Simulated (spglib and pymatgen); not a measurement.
```cif
data_Ca12P16Si8
_chemical_formula_sum 'Ca12 Si8 P16'
_space_group_name_H-M_alt 'P21/c'
_space_group_IT_number 14
_space_group_name_Hall '-P 2ybc'
_cell_length_a 7.09579
_cell_length_b 17.26389
_cell_length_c 6.93381
_cell_angle_alpha 90.000
_cell_angle_beta 111.817
_cell_angle_gamma 90.000
loop_
_atom_site_label
_atom_site_type_symbol
_atom_site_symmetry_multiplicity
_atom_site_Wyckoff_symbol
_atom_site_fract_x
_atom_site_fract_y
_atom_site_fract_z
_atom_site_occupancy
Ca1 Ca 4 e 0.21610 0.18380 0.01210 1
Ca2 Ca 4 e 0.25630 0.43760 0.01210 1
Ca3 Ca 4 e 0.26130 0.94180 0.00460 1
Si1 Si 4 e 0.68380 0.25840 0.08560 1
Si2 Si 4 e 0.21210 0.62840 0.02830 1
P1 P 4 e 0.50130 0.30050 0.27680 1
P2 P 4 e 0.04630 0.68600 0.22120 1
P3 P 4 e 0.50760 0.06840 0.26130 1
P4 P 4 e 0.01070 0.93840 0.25670 1
```

### Question
How many optical modes are there at Γ, of which symmetry, and which show in IR and Raman spectra?

### Answer
Point group 2/m, 36 atoms in the primitive cell, 108 modes. Γ = 27Ag + 27Bg + 27Au + 27Bu. Acoustic: Au + 2Bu. IR active: 26Au + 25Bu. Raman active: 27Ag + 27Bg. Silent: none. (Labels as in phonopy's character tables, standard setting.)

Structure: Materials Project mp-1194866, relaxed with DFT. (spglib and pymatgen; tolerance 0.01 Å.)
